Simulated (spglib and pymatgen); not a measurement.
Simulated powder pattern, Cu Kα1, λ = 1.54056 Å (kinematic, ideal powder, no thermal factors, no anomalous dispersion; the 14 strongest lines at most, above 1 %, up to 2θ = 90°):

```csv
2θ (°),I/Imax (%)
13.69,47
15.82,16
22.45,100
26.39,20
31.96,75
39.41,46
41.91,14
45.83,50
51.61,24
56.96,17
62.00,26
76.00,20
84.81,15
89.16,15
```

Q: Pick the candidate that matches the pattern.
A. KRb2TmCl6, Fm-3m (No. 225), a = b = c = 11.1911 Å, α = β = γ = 90.00°
B. Cs2RbTmCl6, Fm-3m (No. 225), a = b = c = 11.4874 Å, α = β = γ = 90.00°
C. K2LiTmCl6, Fm-3m (No. 225), a = b = c = 10.3208 Å, α = β = γ = 90.00°
D. KRb2DyCl6, Fm-3m (No. 225), a = b = c = 11.2653 Å, α = β = γ = 90.00°

A: A, KRb2TmCl6, Fm-3m (No. 225), a = b = c = 11.1911 Å, α = β = γ = 90.00°

Other candidates: K2LiTmCl6, DFT-relaxed, Materials Project mp-1111657; Cs2RbTmCl6, DFT-relaxed, Materials Project mp-1111479; KRb2DyCl6, DFT-relaxed, Materials Project mp-1114044.

Structure: Materials Project mp-1114032, relaxed with DFT. Analysis: spglib and pymatgen, 0.01 Å.
